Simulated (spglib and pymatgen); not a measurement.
Film: Ti2GaC, P6₃/mmc (No. 194), a = b = 3.0705 Å, c = 13.3367 Å, α = β = 90.00°, γ = 120.00°.

Substrate: GaN, P6₃mc (No. 186), a = b = 3.1889 Å, c = 5.1924 Å, α = β = 90.00°, γ = 120.00°; face (110).

Q: Find a small coincidence cell for low-index faces of Ti2GaC on GaN (110), and its misfit.

A: Several could match; the one computed here: lattice matching after Zur and McGill, cells up to 250 Å², about 3 % in length and 1 % in angle, strain as put on the film; geometry alone, chemistry at the interface ignored.

| film face | film meshes | substrate meshes | area (Å²) | side 1 (Å) | side 2 (Å) | angle (°) | strain 1 (%) | strain 2 (%) |
|---|---|---|---|---|---|---|---|---|
| (001) | 14 | 4 | 114.7 | 5.19 | 22.09 | 90.0 | -2.4 | +2.8 |
| (100) | none | – | – | – | – | – | – | – |
| (110) | none | – | – | – | – | – | – | – |
| (101) | none | – | – | – | – | – | – | – |

GaN: Structure: Materials Project mp-804, relaxed with DFT.

Structure: Materials Project mp-12537, relaxed with DFT. Worked out with spglib and pymatgen to 0.01 Å.
